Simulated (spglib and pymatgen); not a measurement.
Space group P2₁/c (No. 14); a = 7.7086 Å, b = 7.7086 Å, c = 10.7916 Å, α = 90.00°, β = 134.23°, γ = 90.00°

| atom | site | symmetry | x | y | z |
|---|---|---|---|---|---|
| In | 4e | 1 | 0.5496 | 0.2552 | 0.2693 |
| In | 4e | 1 | 0.0465 | 0.2342 | 0.2760 |
| Rh | 2a | -1 | 0.0000 | 0.0000 | 0.0000 |
| Rh | 2d | -1 | 0.5000 | 0.0000 | 0.5000 |
| Rh | 2c | -1 | 0.0000 | 0.0000 | 0.5000 |
| Rh | 2b | -1 | 0.5000 | 0.5000 | 0.5000 |
| O | 4e | 1 | 0.3460 | 0.0268 | 0.1024 |
| O | 4e | 1 | 0.1463 | 0.9604 | 0.2487 |
| O | 4e | 1 | 0.9278 | 0.2525 | 0.0274 |
| O | 4e | 1 | 0.2227 | 0.5961 | 0.2517 |
| O | 4e | 1 | 0.4252 | 0.2507 | 0.3983 |
| O | 4e | 1 | 0.2819 | 0.4023 | 0.0343 |

Q: Which reflections appear in the electron diffraction pattern down [211]?

A: one of each Friedel pair, out to 0.80 1/Å (kinematic intensities, thin crystal, no double diffraction; above 0.5 % of the strongest):

```json
[
 {"hkl": "0 2 -2", "g (1/Å)": "0.366", "d (Å)": "2.730", "I (%)": "100"},
 {"hkl": "2 -2 -2", "g (1/Å)": "0.367", "d (Å)": "2.725", "I (%)": "97"},
 {"hkl": "2 0 -4", "g (1/Å)": "0.371", "d (Å)": "2.698", "I (%)": "96"},
 {"hkl": "2 1 -5", "g (1/Å)": "0.489", "d (Å)": "2.044", "I (%)": "1.0"},
 {"hkl": "2 -4 0", "g (1/Å)": "0.633", "d (Å)": "1.580", "I (%)": "60"},
 {"hkl": "2 2 -6", "g (1/Å)": "0.639", "d (Å)": "1.565", "I (%)": "71"},
 {"hkl": "4 -2 -6", "g (1/Å)": "0.640", "d (Å)": "1.562", "I (%)": "66"},
 {"hkl": "1 3 -5", "g (1/Å)": "0.663", "d (Å)": "1.509", "I (%)": "1.0"},
 {"hkl": "0 4 -4", "g (1/Å)": "0.733", "d (Å)": "1.365", "I (%)": "27"},
 {"hkl": "4 -4 -4", "g (1/Å)": "0.734", "d (Å)": "1.363", "I (%)": "27"},
 {"hkl": "4 0 -8", "g (1/Å)": "0.741", "d (Å)": "1.349", "I (%)": "27"},
 {"hkl": "2 -5 1", "g (1/Å)": "0.796", "d (Å)": "1.256", "I (%)": "0.7"},
 {"hkl": "3 -5 -1", "g (1/Å)": "0.797", "d (Å)": "1.255", "I (%)": "0.5"},
 {"hkl": "5 -3 -7", "g (1/Å)": "0.804", "d (Å)": "1.243", "I (%)": "0.7"}
]
```

Structure: Materials Project mp-1203220, relaxed with DFT. By spglib and pymatgen, symprec 0.01 Å.
